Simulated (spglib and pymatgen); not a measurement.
Simulated powder pattern, Cu Kα, λ = 1.54184 Å (kinematic, ideal powder, no thermal factors, no anomalous dispersion; the 14 strongest lines at most, above 1 %, up to 2θ = 90°):

| 2θ (°) | I/Imax (%) |
|---|---|
| 20.08 | 43 |
| 21.62 | 15 |
| 23.87 | 100 |
| 29.67 | 11 |
| 37.55 | 75 |
| 37.91 | 67 |
| 43.27 | 35 |
| 45.30 | 18 |
| 46.65 | 16 |
| 54.42 | 25 |
| 60.51 | 15 |
| 67.51 | 9.6 |
| 68.24 | 24 |
| 68.48 | 11 |

Task: Which structure gives this pattern?
A) Li5In4, P-3m1 (No. 164), a = b = 4.7463 Å, c = 8.8432 Å, α = β = 90.00°, γ = 120.00°
B) LiIn3, Pm-3m (No. 221), a = b = c = 4.4928 Å, α = β = γ = 90.00°
C) Li2S, Fm-3m (No. 225), a = b = c = 5.6703 Å, α = β = γ = 90.00°
D) Li2Se, Fm-3m (No. 225), a = b = c = 5.9521 Å, α = β = γ = 90.00°

Result: A, Li5In4, P-3m1 (No. 164), a = b = 4.7463 Å, c = 8.8432 Å, α = β = 90.00°, γ = 120.00°

Other candidates: Li2S, DFT-relaxed, Materials Project mp-1153; Li2Se, DFT-relaxed, Materials Project mp-2286; LiIn3, DFT-relaxed, Materials Project mp-863027.

Coordinates from mp-1079408 of the Materials Project (computed, not measured). By spglib and pymatgen, symprec 0.01 Å.
